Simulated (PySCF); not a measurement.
Gas-phase reaction: GeHCl₃ + 2 Ge₃H₈ = 4 GeH₂ + 3 GeH₃Cl

Computed with PySCF and rigid-rotor harmonic-oscillator thermochemistry at 1 bar. † marks an energy on the PBE0/def2-TZVP geometry and frequencies; other levels use their own. MP2 and CCSD(T) freeze the core. 6-31G* has spherical d functions here. All species are closed-shell singlets. B3LYP is the form with VWN-RPA correlation. Ge: all electrons, no relativistic terms. GeH₂: computed as isolated molecules; such fragments, hydroxides, amides, oligomers or adducts are transient or little studied in the gas. MP2 isn't extrapolated to the basis-set limit; its ΔH°(298 K) is 816.0 kJ in def2-SVP and 860.1 kJ in def2-TZVPP. CCSD(T) isn't extrapolated to the basis-set limit. The harmonic model lacks anharmonicity and excited electronic states, which grow with temperature; levels with a mode under 35 cm⁻¹ are left out. Internal rotation in Ge₃H₈ is treated as a harmonic vibration of one conformer, which makes the entropy rough.

```tsv
level	ΔE electronic, kJ	ΔH°(298 K), kJ	ΔS°(298 K), J/K	ΔG°(1000 K), kJ
B3LYP/def2-TZVP†	709	668	570	120
BLYP/def2-TZVP†	658	617	570	69
CCSD(T)/def2-SVP†	781	739	570	192
HF/6-31G*	669	628	579	69
HF/def2-TZVP†	669	627	570	80
M06-2X/def2-TZVP†	772	730	570	183
MP2/def2-SVP†	857	816	570	268
PBE0/def2-SVP†	846	804	570	257
r2SCAN/def2-TZVP†	874	833	570	285
LDA/def2-TZVP†	972	931	570	383
ωB97M-V/def2-TZVP†	780	739	570	191
```
ΔH° is lowest at BLYP/def2-TZVP† and highest at LDA/def2-TZVP†. No reference value is set beside these.
